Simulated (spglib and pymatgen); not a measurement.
## Ho$_{2}$MgCu$_{2}$: a form to analyse

Space group P4/mbm (No. 127); a = b = 7.558 Å, c = 3.657 Å, α = β = γ = 90.00°

| atom | site | symmetry | x | y | z |
|---|---|---|---|---|---|
| Ho | 4h | m.2m | 0.1700 | 0.3300 | 0.5000 |
| Mg | 2a | 4/m.. | 0.0000 | 0.0000 | 0.0000 |
| Cu | 4g | m.2m | 0.3773 | 0.1227 | 0.0000 |

List the spots of the zero-order Laue zone for the beam along [112].

one of each Friedel pair, out to 0.76 1/Å (kinematic intensities, thin crystal, no double diffraction; above 0.5 % of the strongest):

```csv
hkl,g (1/Å),d (Å),I (%)
1 -1 0,0.187,5.344,30
1 1 -1,0.331,3.018,4.0
2 -2 0,0.374,2.672,31
2 0 -1,0.380,2.628,77
0 2 -1,0.380,2.628,77
3 -1 -1,0.500,2.001,1.1
1 -3 1,0.500,2.001,1.1
3 -3 0,0.561,1.781,100
4 -2 -1,0.652,1.534,0.9
2 -4 1,0.652,1.534,0.9
2 2 -2,0.663,1.509,10
3 1 -2,0.689,1.452,41
1 3 -2,0.689,1.452,41
4 -4 0,0.748,1.336,32
4 0 -2,0.761,1.314,31
0 4 -2,0.761,1.314,31
```

Coordinates from mp-1205563 of the Materials Project (computed, not measured). Analysis: spglib and pymatgen, 0.01 Å.
